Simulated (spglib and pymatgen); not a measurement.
Space group Pnma (No. 62); a = 6.261 Å, b = 3.856 Å, c = 7.207 Å, α = 90.00°, β = 90.00°, γ = 90.00°

| atom | site | symmetry | x | y | z |
|---|---|---|---|---|---|
| Ti | 4c | .m. | 0.0231 | 0.2500 | 0.1800 |
| Si | 4c | .m. | 0.2274 | 0.7500 | 0.3766 |
| Ir | 4c | .m. | 0.1564 | 0.2500 | 0.5622 |

The cell is strained by +3 % along [001]; perpendicular directions and fractional coordinates are kept.

Q: Which space group has the crystal after this change?

A: Orthorhombic, point group mmm (order 8, from 8), Pearson symbol oP12. Sites in one of the equivalent settings:

Space group Pnma (No. 62); a = 6.2612 Å, b = 3.8565 Å, c = 7.4231 Å, α = 90.00°, β = 90.00°, γ = 90.00°

```
atom  site  symmetry       x       y       z
----  ----  --------  ------  ------  ------
Ti      4c       .m.  0.0231  0.2500  0.1800
Si      4c       .m.  0.2274  0.7500  0.3766
Ir      4c       .m.  0.1564  0.2500  0.5622
```

The structure is the DFT-relaxed one (GGA, GGA+U or r2SCAN) of Materials Project entry mp-1103248. Worked out with spglib and pymatgen to 0.01 Å.
